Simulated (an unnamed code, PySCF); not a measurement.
Isomers of H4Si2: 1 is [SiH2]=[SiH2], 2 is [SiH3][SiH]; one conformer of each (the lowest of an xTB search), B3LYP-D3(BJ)/def2-TZVP minima.
Isomer 1 (charge 0, multiplicity 1):
```xyz
6

Si     1.055    -0.002     0.227
Si    -1.055     0.002    -0.227
H      1.837     1.238     0.036
H      1.849    -1.220    -0.039
H     -1.849     1.220     0.039
H     -1.837    -1.238    -0.036
```
Isomer 2 (charge 0, multiplicity 1):
```xyz
6

Si     1.675    -0.784    -0.398
Si    -0.583    -0.048    -0.073
H      2.135     0.415     0.421
H     -0.741     1.326    -0.623
H     -0.880     0.004     1.386
H     -1.606    -0.913    -0.713
```

No zero-point or thermal terms.

Cores are frozen in the correlated methods. CBS: X⁻³ extrapolation of the correlation energy, Hartree–Fock from the larger set.

The values were computed with the unnamed code with Gaussian orbitals; PySCF for the dispersion terms. Values without a source in brackets are computed.

PBE/def2-TZVPP gives 40.2 kJ/mol for the electronic energy of isomer 2 less that of isomer 1.

**Question.** How do the other levels lie against it? Give each less PBE: PBE-D3(BJ)/def2-TZVPP, r2SCAN/def2-TZVPP, B3LYP/def2-TZVPP, wB97M-V/def2-TZVPP, B2PLYP/def2-TZVPP, MP2/CBS(cc-pV(T+d)Z, cc-pV(Q+d)Z), CCSD(T)/CBS(cc-pV(T+d)Z, cc-pV(Q+d)Z).

**Answer.** PBE-D3(BJ)/def2-TZVPP 0.7; r2SCAN/def2-TZVPP 4.7; B3LYP/def2-TZVPP -13.6; wB97M-V/def2-TZVPP -24.5; B2PLYP/def2-TZVPP -11.1; MP2/CBS(cc-pV(T+d)Z, cc-pV(Q+d)Z) -4.4; CCSD(T)/CBS(cc-pV(T+d)Z, cc-pV(Q+d)Z) -8.0 kJ/mol. 2 of 7 lie above PBE; the widest gap is to wB97M-V/def2-TZVPP.
